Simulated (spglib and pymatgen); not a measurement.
Space group I-42m (No. 121); a = b = 5.195 Å, c = 10.772 Å, α = β = γ = 90.00°

| atom | site | symmetry | x | y | z |
|---|---|---|---|---|---|
| Zn | 2b | -42m | 0.0000 | 0.0000 | 0.5000 |
| Ga | 4d | -4.. | 0.0000 | 0.5000 | 0.2500 |
| S | 8i | ..m | 0.2610 | 0.2610 | 0.3773 |

Q: List the strongest reflections for Cu Kα radiation (λ = 1.54184 Å).

A: Simulated powder pattern, Cu Kα, λ = 1.54184 Å (kinematic, ideal powder, no thermal factors, no anomalous dispersion; the 30 strongest lines at most, above 1 %, up to 2θ = 90°):

```tsv
2θ (°)	d (Å)	I/Imax (%)	hkl
16.46	5.386	7.9	(002)
18.97	4.679	19	(101)
24.23	3.673	6.9	(110)
29.43	3.035	100	(112)
30.26	2.954	8.6	(103)
33.27	2.693	2.0	(004)
34.53	2.597	3.8	(200)
38.48	2.339	4.6	(202)
39.69	2.271	8.3	(211)
41.58	2.172	3.5	(114)
45.59	1.990	2.7	(105)
46.56	1.950	3.8	(213)
48.71	1.869	43	(204)
49.64	1.837	20	(220)
52.65	1.738	1.5	(222)
53.61	1.710	2.2	(301)
55.98	1.643	1.5	(310)
57.11	1.613	14	(116)
58.42	1.580	1.8	(215)
58.77	1.571	26	(312)
61.07	1.517	1.7	(224)
66.70	1.402	1.6	(314)
69.86	1.346	3.5	(008)
70.42	1.337	1.8	(323)
72.83	1.299	6.0	(400)
73.87	1.283	1.2	(217)
79.01	1.212	10	(316)
80.14	1.198	1.3	(325)
80.44	1.194	4.9	(332)
```

Coordinates from mp-34467 of the Materials Project (computed, not measured). By spglib and pymatgen, symprec 0.01 Å.
